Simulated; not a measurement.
# P on Cu(111): change of the work function, part 4 of 4

How does P on the fcc site change the work function of Cu(111) as the layer fills?

Plane-wave DFT, PBE, built-in PAW.

So far, work function, upper face (eV): step 2 (the clean slab) 4.79; step 3 (37 atoms, coverage 0.111 ML, cell 3x3) 5.10; step 4 (17 atoms, coverage 0.25 ML, cell 2x2) 5.40.

## 5. Adsorbate added, k-mesh 6×6×1, coverage 0.5 ML (continued)

The steps of the relaxation:

```tsv
step	energy less that of the first step (eV)	largest force component (eV/Å)
1	0.0000	0.9476
2	-0.1242	0.6389
3	-0.2036	0.2506
4	-0.2122	0.0909
5	-0.2134	0.0053
```

Forces are held to the 4 operations that the run works with; a distortion that breaks them can't arise in this run.

The atoms that moved most (Å):

```tsv
atom	dx	dy	dz	length
P18	0.000	0.090	-0.138	0.165
P17	0.000	0.090	-0.138	0.165
Cu16	0.000	0.038	0.046	0.059
Cu8	0.000	0.038	0.046	0.059
Cu12	0.000	-0.020	0.039	0.044
Cu4	0.000	-0.020	0.039	0.044
Cu15	0.000	-0.001	0.019	0.019
Cu7	0.000	-0.001	0.019	0.019
```

Final coordinates:

```cif
data_structure
_symmetry_space_group_name_H-M 'P 1'
_symmetry_Int_Tables_number 1
_cell_length_a 5.1053
_cell_length_b 5.1053
_cell_length_c 26.2245
_cell_angle_alpha 90.000
_cell_angle_beta 90.000
_cell_angle_gamma 60.000
_cell_volume 591.95
loop_
_atom_site_label
_atom_site_type_symbol
_atom_site_fract_x
_atom_site_fract_y
_atom_site_fract_z
_atom_site_occupancy
Cu1 Cu 0.00000 0.00000 0.34319 1
Cu2 Cu 0.16667 0.16667 0.42267 1
Cu3 Cu 0.33234 0.33532 0.50204 1
Cu4 Cu 0.00225 0.99550 0.58310 1
Cu5 Cu 0.00000 0.50000 0.34319 1
Cu6 Cu 0.16667 0.66667 0.42267 1
Cu7 Cu 0.33340 0.83321 0.50287 1
Cu8 Cu 0.99573 0.50855 0.58337 1
Cu9 Cu 0.50000 0.00000 0.34319 1
Cu10 Cu 0.66667 0.16667 0.42267 1
Cu11 Cu 0.83234 0.33532 0.50204 1
Cu12 Cu 0.50225 0.99550 0.58310 1
Cu13 Cu 0.50000 0.50000 0.34319 1
Cu14 Cu 0.66667 0.66667 0.42267 1
Cu15 Cu 0.83340 0.83321 0.50287 1
Cu16 Cu 0.49573 0.50855 0.58337 1
P17 P 0.15648 0.18705 0.65153 1
P18 P 0.65648 0.18705 0.65153 1
```

The relaxation took 5 steps and lowered the energy by 0.21 eV; the largest force on the free atoms ends at 0.0053 eV/Å.

The covered face has 5.16 eV, +0.38 eV against the clean one; the bare back face has moved by +0.06 eV, a measure of how thin the slab is.

## 6. Adsorbate added, k-mesh 12×12×1, coverage 1 ML

System of this step: Cu4P (P/Cu(111)). The cell holds 5 atoms: 4 Cu and 1 P. Cell: a = 2.553 Å, b = 2.553 Å, c = 26.224 Å, α = 90.0°, β = 90.0°, γ = 60.0°. Vacuum lies along c.

Another coverage, to see how the dipoles act on each other as their distance changes.

The input, input.yaml:

```yaml
crystal:
  lattice:
    - [2.5526554801, 0.0, 0.0]
    - [1.27632774, 2.2106644929, 0.0]
    - [0.0, 0.0, 26.2244920012]
  atoms:
    - { symbol: Cu, position: [0.0, 0.0, 0.3431906326] }
    - { symbol: Cu, position: [0.3333333333, 0.3333333333, 0.4226672712] }
    - { symbol: Cu, position: [0.6666666667, 0.6666666667, 0.5021439097] }
    - { symbol: Cu, position: [0.0, 0.0, 0.5816205483] }
    - { symbol: P, position: [0.3333333333, 0.3333333333, 0.6568093674] }
kpoints:
  mp_grid: { grid: [12, 12, 1] }
hamiltonian:
  xc: pbe
scf:
  occupations: { method: fermi_dirac, width: 0.1 }
  convergence: { dr2_threshold: 1.0e-08 }
efield:
  axis: 3
  dipole_correction: true
  ramp_position: 0.97
  ramp_width: 0.06
relax:
  f_tol: 0.02
  max_steps: 60
  constraints: [{ sites: [0, 1] }]
output:
  write_potential: true
  write_density: true
  volumetric_format: npy
```

Launch:

```console
$ dft run input.yaml --threads 4 --pin off --max-ram 16384MiB --backend cpu --events-out ev --progress --plain --runs-dir out
```

Numbers of over 12 decimals in the logs are rounded to 6 here.

What it wrote:

```text
[...]
Crystal: 5 atoms, lattice volume = 147.987 Å³
Basis set: ecut = 420 eV, 2949 PW (Γ), exchange–correlation on 36×36×360 points (8 copies of the dense FFT grid, shifted against one another)
Bands: 49, of which v1, the nominal top of the filled ones, is band 41 counted from 1 (40 counted from 0)
Symmetry: 6 space group operations
[...]
--- Relaxed structure (3 steps of the walk, 3 accepted, 0 SCFs on fresh bases) ---
  F+E_penalty+E_count = -27255.28706349 eV   max|allowed force component| = 7.997e-3 eV/Å
  atoms:
[...]
- { symbol: Cu, position: [0.333333, 0.333333, 0.4226672712] }
    - { symbol: Cu, position: [0.666667, 0.666667, 0.502584] }
[...]
- { symbol: P, position: [0.333333, 0.333333, 0.660052] }
[key lines of the parts left out:]
SCF converged after 10 iterations
Free energy (F): -27255.287063 eV
Fermi energy:    3.749633 eV
Dipole field:    D = 0.015225 V/Å  (p = 0.012452 e·Å, saw-weighted, corrected)
Work function:   Φ+ = 4.4784 eV   Φ− = 4.8777 eV
```

The job ended after 14 s (4 threads of Arm Neoverse V1, shared host; peak memory 0.5 GiB).

The steps of the relaxation:

```tsv
step	energy less that of the first step (eV)	largest force component (eV/Å)
1	0.0000	0.1891
2	-0.0048	0.1148
3	-0.0072	0.0080
```

The run keeps the 6 symmetry operations that it works with, so distortions that break them were not tested.

The atoms that moved most (Å):

```tsv
atom	dx	dy	dz	length
P5	0.000	0.000	0.085	0.085
Cu4	0.000	0.000	0.051	0.051
Cu3	0.000	0.000	0.012	0.012
```

Final coordinates:

```xyz
5
Lattice="2.5527 0.0000 0.0000 1.2763 2.2107 0.0000 0.0000 0.0000 26.2245" Properties=species:S:1:pos:R:3
Cu    0.0000    0.0000    9.0000
Cu    1.2763    0.7369   11.0842
Cu    2.5527    1.4738   13.1800
Cu    0.0000    0.0000   15.3040
P     1.2763    0.7369   17.3095
```

The relaxation took 3 steps and lowered the energy by 0.0072 eV; the largest force on the free atoms ends at 0.0080 eV/Å.

The covered face has 4.48 eV, -0.31 eV against the clean one; the bare back face has moved by +0.09 eV, a measure of how thin the slab is.

## 7. Work function against coverage

This step: plane-wave DFT, PBE, built-in PAW; work function against coverage.

The runs are now put side by side.

This step gave:

```yaml
work_function_of_the_clean_face: 4.786 eV
largest_change_of_the_work_function: 0.6099 eV
```

The work function of the covered face by coverage:

```tsv
coverage (adsorbates/nm²)	work function of the covered face (eV)
0.00	4.79
1.97	5.10
4.43	5.40
8.86	5.16
17.72	4.48
```

The dipole per adsorbate comes from the change of the cell's dipole. Coverage, by row:

```tsv
coverage (1/nm²)	coverage (ML)	work function (eV)	change (eV)	dipole per adsorbate, positive end outwards (debye)	mean height of the added atoms over the highest substrate atom (Å)
1.969	0.1111	5.104	0.3178	-0.409	1.611
4.43	0.25	5.396	0.6099	-0.327	1.508
8.86	0.5	5.162	0.3759	-0.094	1.787
17.72	1	4.478	-0.3074	0.06	2.006
```

## 8. What came out

```
work function of the clean face                        : 4.79 eV
work function at 0.11 ML                               : 5.10 eV
work function at 0.25 ML                               : 5.40 eV
work function at 0.5 ML                                : 5.16 eV
work function at 1 ML                                  : 4.48 eV
dipole per adsorbate at 0.11 ML, positive end outwards : -0.41 D
```

In words: P raises the work function of Cu(111) at the lowest coverage, by 0.32 eV: the adsorbate layer has its negative end outwards. The change reverses its sign between the lowest and the highest coverage, while the adsorbate's height goes from 1.6 to 2.0 Å. The slab has 4 layers, at the tabulated experimental lattice constant, one starting site was run, and quantum-size effects of a slab this thin can reach one or two tenths of an eV.

[Logs are printed without paths, hosts, clocks, repeated set-up lines and the standing remarks that a program may print on its own settings, such as how far it seeks lower states.]

[Hosts, paths, dates, database ids (printed as entryN), source tags and the programs' standing remarks are cut or masked in the printed files.]

[Maps of the electrostatic potential energy from the program leave out the sawtooth potential of an applied field or a dipole correction, so their vacuum need not be flat; planar profiles and work functions include it.]
